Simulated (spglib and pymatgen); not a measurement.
Space group C2/c (No. 15); a = 11.8484 Å, b = 6.3325 Å, c = 12.1323 Å, α = γ = 90.00°, β = 101.78°

```
atom  site  symmetry       x       y       z
----  ----  --------  ------  ------  ------
Rb      4e         2  0.0000  0.0995  0.2500
W       4c        -1  0.2500  0.2500  0.0000
Cl      8f         1  0.4189  0.1036  0.1023
Cl      8f         1  0.2137  0.4066  0.1647
Cl      8f         1  0.1485  0.0519  0.5343
```

**Question.** How many optical modes are there at Γ, of which symmetry, and which show in IR and Raman spectra?

**Answer.** Point group 2/m, 16 atoms in the primitive cell, 48 modes. Γ = 10Ag + 11Bg + 13Au + 14Bu. Acoustic: Au + 2Bu. IR active: 12Au + 12Bu. Raman active: 10Ag + 11Bg. Silent: none. (Labels as in phonopy's character tables, standard setting.)

Coordinates from mp-1209078 of the Materials Project (computed, not measured). By spglib and pymatgen, symprec 0.01 Å.
